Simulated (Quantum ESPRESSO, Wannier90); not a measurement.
## Tight-binding from DFT: InCo3N (anti-perovskite)

```xyz
5
Lattice="3.8271 0.0000 0.0000 0.0000 3.8271 0.0000 0.0000 0.0000 3.8271" Properties=species:S:1:pos:R:3 pbc="T T T"
In     0.0000     0.0000     0.0000
Co     1.9136     1.9136     0.0000
Co     0.0000     1.9136     1.9136
Co     1.9136     0.0000     1.9136
N      1.9136     1.9136     1.9136
```
Starting moments (μB, in the order of the record's atoms In Co Co Co N): 0.0 3.0 3.0 3.0 0.0.

Cell from Materials Project (mp-1068786), symmetrised, no further relaxation. Not found in the COD (Crystallography Open Database) copy used; not checked further. Computed values, not measurements, from PBEsol: Quantum ESPRESSO (norm-conserving PseudoDojo potentials, cutoff 77 Ry, spinors with spin-orbit coupling, ferromagnetic start along z) on a Γ-centred 4×4×4 mesh, then Wannier90. Density: 12×12×12 mesh, cold smearing 0.01 Ry. Only the ferromagnetic state was computed; other magnetic orders were not tried.

A tight-binding model is made by disentanglement and projection with no localisation steps (num_iter = 0), so the 44 orbitals stay atom-like: hydrogen-like In: s;p; Co: d; N: p, axes along x, y, z; frozen window up to 3.00 eV relative to the Fermi level. It follows pw.x to 20 meV rms for states up to 1.0 eV relative to the Fermi level. Matrix elements depend on this choice of orbitals and windows.

**Question.** What are the on-site energies relative to the Fermi level, and how fast do the hoppings decay?

**Answer.** 
| atom | orbitals | energy (eV) |
|---|---|---|
| In1 | s↑ | -3.91 |
| In1 | s↓ | -3.88 |
| In1 | pz↑ px↑ py↑ | 1.07 |
| In1 | pz↓ px↓ py↓ | 1.12 |
| Co2 | dz2↑ | -2.13 |
| Co2 | dz2↓ | -1.54 |
| Co2 | dxz↑ dyz↑ | -2.44 |
| Co2 | dxz↓ dyz↓ | -1.32 |
| Co2 | dx2-y2↑ | -1.94 |
| Co2 | dx2-y2↓ | -1.02 |
| Co2 | dxy↑ | -1.78 |
| Co2 | dxy↓ | -1.22 |
| Co3 | dz2↑ | -1.99 |
| Co3 | dz2↓ | -1.15 |
| Co3 | dxz↑ dxy↑ | -2.44 |
| Co3 | dxz↓ dxy↓ | -1.32 |
| Co3 | dyz↑ | -1.78 |
| Co3 | dyz↓ | -1.22 |
| Co3 | dx2-y2↑ | -2.09 |
| Co3 | dx2-y2↓ | -1.41 |
| Co4 | dz2↑ | -1.99 |
| Co4 | dz2↓ | -1.15 |
| Co4 | dxz↑ | -1.78 |
| Co4 | dxz↓ | -1.22 |
| Co4 | dyz↑ dxy↑ | -2.44 |
| Co4 | dyz↓ dxy↓ | -1.32 |
| Co4 | dx2-y2↑ | -2.09 |
| Co4 | dx2-y2↓ | -1.41 |
| N5 | pz↑ px↑ py↑ | -4.39 |
| N5 | pz↓ px↓ py↓ | -4.19 |

| distance of the centres (Å) | largest modulus (eV) |
|---|---|
| 1–2 | 1.5 |
| 2–3 | 0.72 |
| 3–4 | 1.4 |
| 4–5 | 0.076 |
| 5–6 | 0.18 |
| 6–7 | 0.098 |
